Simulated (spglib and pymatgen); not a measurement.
## Sr₂ZnReO₆ structure problem

Input:

```xyz
10
Lattice="-2.8222 2.8222 4.0470 2.8222 -2.8222 4.0470 2.8222 2.8222 -4.0470" Properties=species:S:1:pos:R:3 pbc="T T T"
Sr     2.8222     0.0000     2.0235
Sr     0.0000     2.8222     2.0235
Zn     0.0000     0.0000     0.0000
Re     0.0000     0.0000     4.0470
O      0.0000     0.0000     2.1029
O      0.0000     0.0000     5.9911
O      1.6806     1.2578     0.0000
O      1.1417     1.5644     4.0470
O      1.5644    -1.1417     4.0470
O      1.2578     3.9639     0.0000
```

### Question
What is the symmetry of this crystal? Give space group, standard cell and sites.

### Answer
Tetragonal, point group 4/m, Pearson symbol tI20; the primitive cell holds 10 atoms. Sites, in one of the equivalent choices of origin:

Space group I4/m (No. 87); a = b = 5.644 Å, c = 8.094 Å, α = β = γ = 90.00°

```csv
atom,site,symmetry,x,y,z
Sr,4d,-4..,0.0000,0.5000,0.2500
Zn,2a,4/m..,0.0000,0.0000,0.0000
Re,2b,4/m..,0.0000,0.0000,0.5000
O,4e,4..,0.0000,0.0000,0.2598
O,8h,m..,0.2977,0.2228,0.0000
```

The structure is the DFT-relaxed one (GGA, GGA+U or r2SCAN) of Materials Project entry mp-548691. Analysis: spglib and pymatgen, 0.01 Å.
